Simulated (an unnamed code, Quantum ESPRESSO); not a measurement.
# Al2Se2, 1 layer: the energy at a withheld member of a series

Method. Quantum ESPRESSO 7.5, PBE, GBRV ultrasoft. Cell and atoms are first relaxed; each strained cell is then held and the atoms relax in it. A periodic run with 15 Å of vacuum in the starting cell gives the vacuum levels, and bands follow along a path. The series steps biaxial strain. Energies count from the lowest.

```
biaxial strain  energy (eV)
          -4 %       0.1204
          -3 %       0.0662
          -2 %       0.0288
          -1 %       0.0070
           0 %       0.0000
           2 %       0.0264
           3 %       0.0581
           4 %       0.1011
```

To predict: What is the energy at 1 %?

By hand: The rows at 0 % and 2 % give a slope of (0.0264 − (0.0000))/(2 − (0)) = 0.0132, so a straight line gives 0.0132 eV. A parabola through these and the row at -1 % gives 0.0065 eV.

**Check.** 0.0067 eV. The line misses by +0.0065 and the parabola by −0.0002 eV. The parabola does better.

**Limits.** Semilocal gaps are too small; the 1×1 cell can't ripple over many cells under compression as a free sheet would. No spin-orbit coupling.

Measured cost of this study's runs, whether or not they are used above (PBE, AlSe, 4 atoms), all on 4 MPI ranks of Arm Neoverse V1, shared host:

| program | run | k-mesh | cutoff | runs | wall time |
| --- | --- | --- | --- | --- | --- |
| Quantum ESPRESSO's pw.x | relaxation of atoms | 12×12×1 | 50 Ry | 9 | 23 s to 2.8 min each |
| Quantum ESPRESSO's pw.x | SCF | 12×12×1 | 40 Ry | 9 | 13 to 15 s each |
| Quantum ESPRESSO's pp.x | post-processing | – | – | 9 | 0.92 to 1 s each |
| Quantum ESPRESSO's pw.x | bands at fixed density | – | 40 Ry | 9 | 24 to 28 s each |

Each time is that of one step. Some steps read the files of earlier runs, which need not all be listed here.

[Logs are printed without paths, hosts, clocks, repeated set-up lines and the standing remarks that a program may print on its own settings, such as how far it seeks lower states.]
